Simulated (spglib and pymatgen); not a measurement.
Here is the system:

```cif
data_Li8S12Te4
_chemical_formula_sum 'Li8 Te4 S12'
_space_group_name_H-M_alt 'P 1'
_space_group_IT_number 1
_cell_length_a 5.39049
_cell_length_b 11.51507
_cell_length_c 7.86951
_cell_angle_alpha 90.000
_cell_angle_beta 91.494
_cell_angle_gamma 90.000
loop_
_space_group_symop_operation_xyz
  'x, y, z'
loop_
_atom_site_label
_atom_site_type_symbol
_atom_site_fract_x
_atom_site_fract_y
_atom_site_fract_z
_atom_site_occupancy
Li1 Li 0.25912 0.72864 0.35442 1
Li2 Li 0.74088 0.27136 0.64558 1
Li3 Li 0.74088 0.22864 0.14558 1
Li4 Li 0.25912 0.77136 0.85442 1
Li5 Li 0.76041 0.58684 0.13042 1
Li6 Li 0.23959 0.41316 0.86958 1
Li7 Li 0.23959 0.08684 0.36958 1
Li8 Li 0.76041 0.91316 0.63042 1
Te1 Te 0.71905 0.91317 0.18328 1
Te2 Te 0.28095 0.08683 0.81672 1
Te3 Te 0.28095 0.41317 0.31672 1
Te4 Te 0.71905 0.58683 0.68328 1
S1 S 0.71899 0.40226 0.36341 1
S2 S 0.28101 0.59774 0.63659 1
S3 S 0.28101 0.90226 0.13659 1
S4 S 0.71899 0.09774 0.86341 1
S5 S 0.74506 0.42706 0.87002 1
S6 S 0.25494 0.57294 0.12998 1
S7 S 0.25494 0.92706 0.62998 1
S8 S 0.74506 0.07294 0.37002 1
S9 S 0.76823 0.74444 0.87768 1
S10 S 0.23177 0.25556 0.12232 1
S11 S 0.23177 0.24444 0.62232 1
S12 S 0.76823 0.75556 0.37768 1
```

Question: Find the space group, the conventional cell and the occupied Wyckoff positions.

Answer: Monoclinic, point group 2/m, Pearson symbol mP24; the primitive cell holds 24 atoms. Sites, in one of the equivalent choices of origin:

Space group P2₁/c (No. 14); a = 5.3905 Å, b = 11.5151 Å, c = 7.8695 Å, α = γ = 90.00°, β = 91.49°

```json
[
 {"atom": "Li", "site": "4e", "symmetry": "1", "x": "0.7409", "y": "0.2286", "z": "0.1456"},
 {"atom": "Li", "site": "4e", "symmetry": "1", "x": "0.2396", "y": "0.0868", "z": "0.3696"},
 {"atom": "Te", "site": "4e", "symmetry": "1", "x": "0.2810", "y": "0.4132", "z": "0.3167"},
 {"atom": "S", "site": "4e", "symmetry": "1", "x": "0.2810", "y": "0.9023", "z": "0.1366"},
 {"atom": "S", "site": "4e", "symmetry": "1", "x": "0.2549", "y": "0.5729", "z": "0.1300"},
 {"atom": "S", "site": "4e", "symmetry": "1", "x": "0.2318", "y": "0.2556", "z": "0.1223"}
]
```

Structure: Materials Project mp-558731, relaxed with DFT. Analysis: spglib and pymatgen, 0.01 Å.
